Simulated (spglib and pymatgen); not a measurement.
K₂TlAgCl₆: one structure

Space group Fm-3m (No. 225); a = b = c = 10.619 Å, α = β = γ = 90.00°

```
atom  site  symmetry       x       y       z
----  ----  --------  ------  ------  ------
K       8c      -43m  0.2500  0.2500  0.2500
Tl      4a      m-3m  0.0000  0.0000  0.0000
Ag      4b      m-3m  0.5000  0.5000  0.5000
Cl     24e      4m.m  0.0000  0.0000  0.2489
```

### Question
With the formal charges K +1, Tl +3, Ag +1, Cl -1, give the electrostatic site potentials and the Ewald energy per formula unit.

### Answer
Ewald energy -72.09 eV per K2TlAgCl6 (-6956 kJ/mol). Potentials: K (8c) -7.31 V, Tl (4a) -21.63 V, Ag (4b) -11.94 V, Cl (24e) 8.79 V (zero of potential: the cell average). This is the point-charge term alone, without repulsion, polarisation or covalency.

Structure: Materials Project mp-1112081, relaxed with DFT. (spglib and pymatgen; tolerance 0.01 Å.)
